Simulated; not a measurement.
# Preparing Li2Al2SiO6 (C222) as a host crystal, part 2 of 4

Aim: the runs on the perfect crystal Li2Al2SiO6 (C222) that a defect calculation needs first.

Plane-wave PAW DFT, PBEsol; relaxation of the host's cell and atoms; PAW set soft_1 (the session's first sound run).

So far: The structure; Host cell relaxation. The relaxed cell has a, b, c = 5.284, 9.132, 5.732 Å (conventional setting).

**3. Dielectric tensors of the host**

The response to a uniform electric field gives the electronic dielectric tensor.

This step: plane-wave PAW DFPT, PBEsol; dielectric tensors, Born charges and zone-centre modes of the host; PAW set soft_1.

The input, eps/input.yaml:

```yaml
crystal:
  lattice:
    - [2.6419182972, -4.565961911, 0.0]
    - [2.6419182972, 4.565961911, 0.0]
    - [0.0, 0.0, 5.731888543]
  atoms:
    - { symbol: Li, position: [0.0, 0.0, 0.2178078941] }
    - { symbol: Li, position: [0.0, 0.0, 0.7821921059] }
    - { symbol: Al, position: [0.5, 0.0, 0.1612814076] }
    - { symbol: Al, position: [0.0, 0.5, 0.8387185924] }
    - { symbol: Si, position: [0.5, 0.5, 0.5] }
    - { symbol: O, position: [0.2142671944, 0.4070643543, 0.662731443] }
    - { symbol: O, position: [0.5929356457, 0.7857328056, 0.337268557] }
    - { symbol: O, position: [0.1751149423, 0.8248850577, 0.0] }
    - { symbol: O, position: [0.7857328056, 0.5929356457, 0.662731443] }
    - { symbol: O, position: [0.4070643543, 0.2142671944, 0.337268557] }
    - { symbol: O, position: [0.8248850577, 0.1751149423, 0.0] }
basis:
  ecutwfc: 420
hamiltonian:
  xc: pbesol
  pseudopotentials: { kind: paw, paw: { folder: soft_1 }, xc_functional: pbe }
kpoints:
  mp_grid: { grid: [5, 5, 4] }
scf:
  occupations: { method: fixed }
  max_iter: 100
phonons:
  method: dfpt
  dielectric: true
  rigid_motions: translations
```

Run with:

```
> dft run input.yaml --threads 4 --pin off --max-ram 7536MiB --backend cpu --events-out ev --progress --plain --runs-dir out
```

Numbers of over 12 decimals in the logs are rounded to 6 here.

Output:

```text
[...]
Crystal: 11 atoms, lattice volume = 138.286 Å³
Basis set: ecut = 420 eV, 2665 PW (Γ), exchange–correlation on 72×72×80 points (8 copies of the dense FFT grid, shifted against one another)
Bands: 37, of which v1, the nominal top of the filled ones, is band 26 counted from 1 (25 counted from 0)
Symmetry: 4 space group operations
k-points: 51 of 100 (irreducible under 1 space group operation, time reversal used)
[...]
SCF iter   1: F=—  HF=-5461.880578 eV  |F-HF|=—  |Δ(HF+E_count)|=         —  Δρ=1.06e-1  dr2=1.74e1  ethr=3.10e-3  ⟨swp⟩=4.9  Hψ=7314  notcnv=0  defer=435
[...]
SCF iter  11: F=-5456.882940 eV  HF=-5456.882940 eV  |F-HF|=1.55e-11  |Δ(HF+E_count)|=   1.30e-9  Δρ=2.08e-7  dr2=4.91e-11  ethr=1.00e-12  ⟨swp⟩=17.5  Hψ=15056  notcnv=0
SCF 1 converged in 11 iterations: F = -5456.882940 eV  dr2 = 4.91e-11
[...]
NSCF: frozen V_eff on 8 k-points
DFPT response loops at Γ: preconditioner auto → none (the input reference at scf.mixing.eps_inf says where Resta's filter doesn't serve); β = 0.50; Broyden in place of MSR1
SCF converged after 11 iterations
Free energy (F): -5456.882940 eV
[...]
Internal energy: -5456.882940 eV  (E = F + TS)
E sigma→0 (E₀):  -5456.882940 eV
Fermi energy:    1.947256 eV
[...]
--- Band table (eV; the first three rows and the last of 51) ---
[...]
[... further k-points left out ...]
--- Phonons (Γ-DFPT): 15 representative perturbations + reference, on 51 of 100 k-points (Σ response iterations 57) ---
  k mesh reduced under 1 symmetry operation, with k and −k counted as one. Each operation leaves every solved perturbation unchanged. A smaller set is not considered because the run solves the response to a homogeneous field
  ASR residual: 1.931e-4 → 0.000e0 eV/Å²; symmetrization residual: 1.658e-6 eV/Å²
  ASR residual per site (eV/Å²): 1.40e-5 1.40e-5 1.50e-5 1.50e-5 3.27e-5 1.05e-4 1.05e-4 1.93e-4 1.05e-4 1.05e-4 1.93e-4
  Γ frequencies (cm⁻¹): 0.00 0.00 0.00 43.23 94.23 178.53 215.58 258.11 270.60 285.75 306.35 340.24 342.33 343.21 370.38 372.12 379.32 422.48 438.51 465.40 492.10 506.47 561.57 566.61 589.47 699.97 710.96 846.44 861.48 970.38 1015.21 1021.42 1026.82
  ε∞ (high-frequency dielectric tensor):
        2.459539     0.000000     0.000000
        0.000000     2.480143     0.000000
        0.000000     0.000000     2.461484
  ε⁰ (static dielectric tensor: ions relaxed, cell fixed):
        5.025446     0.000000    -0.000000
        0.000000     4.965835    -0.000000
       -0.000000    -0.000000     5.747021
  ε⁰ − ε∞ (ionic part):
        2.565908     0.000000    -0.000000
        0.000000     2.485692    -0.000000
       -0.000000    -0.000000     3.285537
  softest optical mode at Γ: 43.23 cm⁻¹; the repairs (sum rule, projections) moved no ω² at Γ by more than (2.35 cm⁻¹)²
  Born effective charges Z* (e; rows j = field, columns β = displacement):
    site 0:
         1.01033   -0.12979    0.00000
        -0.10921    1.03625   -0.00000
         0.00000   -0.00000    0.96401
    site 1:
         1.01033    0.12979    0.00000
         0.10921    1.03625   -0.00000
         0.00000   -0.00000    0.96401
    site 2:
         2.47415   -0.01186    0.00000
        -0.05918    2.69420   -0.00000
         0.00000   -0.00000    2.51839
    site 3:
         2.47415    0.01186    0.00000
         0.05918    2.69420   -0.00000
        -0.00000   -0.00000    2.51839
    site 4:
         3.13720    0.00000    0.00000
         0.00000    3.04505   -0.00000
         0.00000   -0.00000    3.12941
    site 5:
        -1.59126    0.37902    0.47369
         0.36271   -1.84581   -0.62923
         0.44000   -0.59376   -1.70476
    site 6:
        -1.59126   -0.37902    0.47369
        -0.36271   -1.84581    0.62923
         0.44000    0.59376   -1.70476
    site 7:
        -1.87056    0.00000   -0.50352
         0.00000   -1.56134   -0.00000
        -0.52064   -0.00000   -1.63759
    site 8:
        -1.59126    0.37902   -0.47369
         0.36271   -1.84581    0.62923
        -0.44000    0.59376   -1.70476
    site 9:
        -1.59126   -0.37902   -0.47369
        -0.36271   -1.84581   -0.62923
        -0.44000   -0.59376   -1.70476
    site 10:
        -1.87056    0.00000    0.50352
[...]
Z* charge neutrality: 1.932e-5 e pre-enforcement
  k-mesh period / interband length: 22.9 Å / 1.04 Å = 22.13 at k = (0.0000, 0.0000, 0.0000), direct gap 4.612 eV — 14 or more, which is no proof of convergence
  optical modes at Γ without the LO–TO term, one row a degenerate level:
      ω (cm⁻¹)  modes    IR ((D/Å)²/amu)
[...]
optical modes at Γ + LO–TO along q̂ = [1.0000, 0.0000, 0.0000]:
      ω (cm⁻¹)  modes    IR ((D/Å)²/amu)
[...]
optical modes at Γ + LO–TO along q̂ = [0.0000, 1.0000, 0.0000]:
      ω (cm⁻¹)  modes    IR ((D/Å)²/amu)
[...]
optical modes at Γ + LO–TO along q̂ = [0.0000, 0.0000, 1.0000]:
      ω (cm⁻¹)  modes    IR ((D/Å)²/amu)
[...]
506.47      1             7.8603
        561.57      1             0.0000
        566.61      1             0.0000
        589.47      1             0.0575
        699.97      1             0.1265
        710.96      1             5.4997
        861.48      1            25.4266
        905.54      1            11.5474
        970.38      1            28.2056
       1015.21      1             9.4878
       1021.42      1             0.0000
       1096.18      1            32.4138
```

The job ended after 2.4 min (4 threads of Arm Neoverse V1, shared host; peak memory 1.2 GiB; 9.2 min of CPU time).

The column dr2 measures how far the density is from self-consistency, as an energy; F and HF (Harris–Foulkes) agree once it is small.

Electronic dielectric tensor:

```
2.46 0.00 0.00
0.00 2.48 0.00
0.00 0.00 2.46
```

Static dielectric tensor:

```
5.03 0.00 0.00
0.00 4.97 0.00
0.00 0.00 5.75
```

The principal values of the electronic dielectric tensor are 2.46, 2.46 and 2.48. The principal values of the static dielectric tensor are 4.97, 5.03 and 5.75.

**4. Primitive cell on a dense mesh**

A dense mesh gives the host's converged energy, against which the supercell's sampling is tested.

This step: plane-wave PAW DFT, PBEsol; single point of the host's primitive cell on a dense mesh; PAW set soft_1.

dense/input.yaml, as its differences from eps/input.yaml of step 3:

```diff
@@ -19,2 +19,3 @@
   ecutwfc: 420
+  xc_grid: 2
 hamiltonian:
@@ -23,9 +24,5 @@
 kpoints:
-  mp_grid: { grid: [5, 5, 4] }
+  mp_grid: { grid: [6, 6, 5] }
 scf:
-  occupations: { method: fixed }
-  max_iter: 100
-phonons:
-  method: dfpt
-  dielectric: true
-  rigid_motions: translations
+  occupations: { method: fermi_dirac, width: 0.01 }
+  max_iter: 80
```

Output:

```text
[...]
Crystal: 11 atoms, lattice volume = 138.286 Å³
Basis set: ecut = 420 eV, 2665 PW (Γ), exchange–correlation on 72×72×80 points (8 copies of the dense FFT grid, shifted against one another)
Bands: 37, of which v1, the nominal top of the filled ones, is band 26 counted from 1 (25 counted from 0)
Symmetry: 4 space group operations
[...]
k-points: 39 of 180 (time reversal used)
[...]
SCF iter   1: F=—  HF=-5461.880530 eV  |F-HF|=—  |Δ(HF+E_count)|=         —  Δρ=1.06e-1  dr2=1.74e1  ethr=3.10e-3  ⟨swp⟩=6.5  Hψ=7065  notcnv=0  defer=26
[...]
SCF iter   9: F=-5456.882925 eV  HF=-5456.882925 eV  |F-HF|=2.53e-8  |Δ(HF+E_count)|=   2.67e-6  Δρ=3.22e-6  dr2=1.64e-8  ethr=2.66e-10  ⟨swp⟩=3.7  Hψ=3468  notcnv=0
SCF 1 converged in 9 iterations: F = -5456.882925 eV  dr2 = 1.64e-8
[...]
SCF converged after 9 iterations
Free energy (F): -5456.882925 eV
[...]
Internal energy: -5456.882925 eV  (E = F + TS)
E sigma→0 (E₀):  -5456.882925 eV
Fermi energy:    4.241132 eV
[...]
```

Elapsed: 4.7 s, on 4 threads; peak memory 0.42 GiB.

**5. Self-consistent run**

This step: plane-wave PAW DFT, PBEsol; single point of the defect-free supercell, a test of its k-points; PAW set soft_1.

System of this step: Li2Al2SiO6 (C222). The cell holds 88 atoms: 16 Li, 16 Al, 8 Si and 48 O. Its edges and angles: a = 10.550 Å, b = 10.550 Å, c = 11.464 Å, α = 90.0°, β = 90.0°, γ = 119.9°.

The input, pristine.sampling/input.yaml:

```yaml
crystal:
  lattice:
    - [5.2838365945, -9.1319238219, 0.0]
    - [5.2838365945, 9.1319238219, 0.0]
    - [0.0, 0.0, 11.4637770861]
  atoms:
    - { symbol: Li, position: [0.0, 0.0, 0.108903947] }
    - { symbol: Li, position: [0.0, 0.0, 0.391096053] }
    - { symbol: Al, position: [0.25, 0.0, 0.0806407038] }
    - { symbol: Al, position: [0.0, 0.25, 0.4193592962] }
    - { symbol: Si, position: [0.25, 0.25, 0.25] }
    - { symbol: O, position: [0.1071335972, 0.2035321772, 0.3313657215] }
    - { symbol: O, position: [0.2964678228, 0.3928664028, 0.1686342785] }
    - { symbol: O, position: [0.0875574712, 0.4124425288, 0.0] }
    - { symbol: O, position: [0.3928664028, 0.2964678228, 0.3313657215] }
    - { symbol: O, position: [0.2035321772, 0.1071335972, 0.1686342785] }
    - { symbol: O, position: [0.4124425288, 0.0875574712, 0.0] }
    - { symbol: Li, position: [0.0, 0.0, 0.608903947] }
    - { symbol: Li, position: [0.0, 0.0, 0.891096053] }
    - { symbol: Al, position: [0.25, 0.0, 0.5806407038] }
    - { symbol: Al, position: [0.0, 0.25, 0.9193592962] }
    - { symbol: Si, position: [0.25, 0.25, 0.75] }
    - { symbol: O, position: [0.1071335972, 0.2035321772, 0.8313657215] }
    - { symbol: O, position: [0.2964678228, 0.3928664028, 0.6686342785] }
    - { symbol: O, position: [0.0875574712, 0.4124425288, 0.5] }
    - { symbol: O, position: [0.3928664028, 0.2964678228, 0.8313657215] }
    - { symbol: O, position: [0.2035321772, 0.1071335972, 0.6686342785] }
    - { symbol: O, position: [0.4124425288, 0.0875574712, 0.5] }
    - { symbol: Li, position: [0.0, 0.5, 0.108903947] }
    - { symbol: Li, position: [0.0, 0.5, 0.391096053] }
    - { symbol: Al, position: [0.25, 0.5, 0.0806407038] }
    - { symbol: Al, position: [0.0, 0.75, 0.4193592962] }
    - { symbol: Si, position: [0.25, 0.75, 0.25] }
    - { symbol: O, position: [0.1071335972, 0.7035321772, 0.3313657215] }
    - { symbol: O, position: [0.2964678228, 0.8928664028, 0.1686342785] }
    - { symbol: O, position: [0.0875574712, 0.9124425288, 0.0] }
    - { symbol: O, position: [0.3928664028, 0.7964678228, 0.3313657215] }
    - { symbol: O, position: [0.2035321772, 0.6071335972, 0.1686342785] }
    - { symbol: O, position: [0.4124425288, 0.5875574712, 0.0] }
    - { symbol: Li, position: [0.0, 0.5, 0.608903947] }
    - { symbol: Li, position: [0.0, 0.5, 0.891096053] }
    - { symbol: Al, position: [0.25, 0.5, 0.5806407038] }
    - { symbol: Al, position: [0.0, 0.75, 0.9193592962] }
    - { symbol: Si, position: [0.25, 0.75, 0.75] }
    - { symbol: O, position: [0.1071335972, 0.7035321772, 0.8313657215] }
    - { symbol: O, position: [0.2964678228, 0.8928664028, 0.6686342785] }
    - { symbol: O, position: [0.0875574712, 0.9124425288, 0.5] }
    - { symbol: O, position: [0.3928664028, 0.7964678228, 0.8313657215] }
    - { symbol: O, position: [0.2035321772, 0.6071335972, 0.6686342785] }
    - { symbol: O, position: [0.4124425288, 0.5875574712, 0.5] }
    - { symbol: Li, position: [0.5, 0.0, 0.108903947] }
    - { symbol: Li, position: [0.5, 0.0, 0.391096053] }
    - { symbol: Al, position: [0.75, 0.0, 0.0806407038] }
    - { symbol: Al, position: [0.5, 0.25, 0.4193592962] }
    - { symbol: Si, position: [0.75, 0.25, 0.25] }
    - { symbol: O, position: [0.6071335972, 0.2035321772, 0.3313657215] }
    - { symbol: O, position: [0.7964678228, 0.3928664028, 0.1686342785] }
    - { symbol: O, position: [0.5875574712, 0.4124425288, 0.0] }
    - { symbol: O, position: [0.8928664028, 0.2964678228, 0.3313657215] }
    - { symbol: O, position: [0.7035321772, 0.1071335972, 0.1686342785] }
    - { symbol: O, position: [0.9124425288, 0.0875574712, 0.0] }
    - { symbol: Li, position: [0.5, 0.0, 0.608903947] }
    - { symbol: Li, position: [0.5, 0.0, 0.891096053] }
    - { symbol: Al, position: [0.75, 0.0, 0.5806407038] }
    - { symbol: Al, position: [0.5, 0.25, 0.9193592962] }
    - { symbol: Si, position: [0.75, 0.25, 0.75] }
    - { symbol: O, position: [0.6071335972, 0.2035321772, 0.8313657215] }
    - { symbol: O, position: [0.7964678228, 0.3928664028, 0.6686342785] }
    - { symbol: O, position: [0.5875574712, 0.4124425288, 0.5] }
    - { symbol: O, position: [0.8928664028, 0.2964678228, 0.8313657215] }
    - { symbol: O, position: [0.7035321772, 0.1071335972, 0.6686342785] }
    - { symbol: O, position: [0.9124425288, 0.0875574712, 0.5] }
    - { symbol: Li, position: [0.5, 0.5, 0.108903947] }
    - { symbol: Li, position: [0.5, 0.5, 0.391096053] }
    - { symbol: Al, position: [0.75, 0.5, 0.0806407038] }
    - { symbol: Al, position: [0.5, 0.75, 0.4193592962] }
    - { symbol: Si, position: [0.75, 0.75, 0.25] }
    - { symbol: O, position: [0.6071335972, 0.7035321772, 0.3313657215] }
    - { symbol: O, position: [0.7964678228, 0.8928664028, 0.1686342785] }
    - { symbol: O, position: [0.5875574712, 0.9124425288, 0.0] }
    - { symbol: O, position: [0.8928664028, 0.7964678228, 0.3313657215] }
    - { symbol: O, position: [0.7035321772, 0.6071335972, 0.1686342785] }
    - { symbol: O, position: [0.9124425288, 0.5875574712, 0.0] }
    - { symbol: Li, position: [0.5, 0.5, 0.608903947] }
    - { symbol: Li, position: [0.5, 0.5, 0.891096053] }
    - { symbol: Al, position: [0.75, 0.5, 0.5806407038] }
    - { symbol: Al, position: [0.5, 0.75, 0.9193592962] }
    - { symbol: Si, position: [0.75, 0.75, 0.75] }
    - { symbol: O, position: [0.6071335972, 0.7035321772, 0.8313657215] }
    - { symbol: O, position: [0.7964678228, 0.8928664028, 0.6686342785] }
    - { symbol: O, position: [0.5875574712, 0.9124425288, 0.5] }
    - { symbol: O, position: [0.8928664028, 0.7964678228, 0.8313657215] }
    - { symbol: O, position: [0.7035321772, 0.6071335972, 0.6686342785] }
    - { symbol: O, position: [0.9124425288, 0.5875574712, 0.5] }
basis:
  ecutwfc: 420
  xc_grid: 2
hamiltonian:
  xc: pbesol
  pseudopotentials: { kind: paw, paw: { folder: soft_1 }, xc_functional: pbe }
kpoints:
  mp_grid: { grid: [1, 1, 1], shift: [0.25, 0.25, 0.25] }
scf:
  occupations: { method: fermi_dirac, width: 0.01 }
  max_iter: 80
```

Output:

```text
[...]
Crystal: 88 atoms, lattice volume = 1106.291 Å³
Basis set: ecut = 420 eV, 21597 PW (Γ), exchange–correlation on 144×144×160 points (8 copies of the dense FFT grid, shifted against one another)
Bands: 296, of which v1, the nominal top of the filled ones, is band 208 counted from 1 (207 counted from 0)
Symmetry: 16 space group operations
k-points: 1
[...]
SCF iter   1: F=—  HF=-43695.047599 eV  |F-HF|=—  |Δ(HF+E_count)|=         —  Δρ=1.06e-1  dr2=1.39e2  ethr=3.10e-3  ⟨swp⟩=6.0  Hψ=1312  notcnv=0  defer=31
[...]
SCF iter   8: F=-43655.071247 eV  HF=-43655.071246 eV  |F-HF|=7.73e-7  |Δ(HF+E_count)|=   4.35e-5  Δρ=5.98e-6  dr2=4.57e-7  ethr=2.40e-10  ⟨swp⟩=3.0  Hψ=645  notcnv=0
SCF 1 converged in 8 iterations: F = -43655.071247 eV  dr2 = 4.57e-7
[...]
SCF converged after 8 iterations
Free energy (F): -43655.071247 eV
[...]
Internal energy: -43655.071247 eV  (E = F + TS)
E sigma→0 (E₀):  -43655.071247 eV
Fermi energy:    4.500422 eV
[...]
```

Elapsed: 12 s, on 4 threads; peak memory 1.8 GiB; 47 s of CPU time.

Numbers from this step:

* energy over dense mesh: -8.92e-5 eV/atom

(Continued in part 3 of 4.)

[Logs are printed without paths, hosts, clocks, repeated set-up lines and the standing remarks that a program may print on its own settings, such as how far it seeks lower states.]

[Hosts, paths, dates, database ids (printed as entryN), source tags and the programs' standing remarks are cut or masked in the printed files.]

[Runs of the host that timed out are not shown.]

[For some hosts the program warned that the k-mesh of the response run may be too coarse for force constants and the static dielectric constant; such warnings are not always shown.]
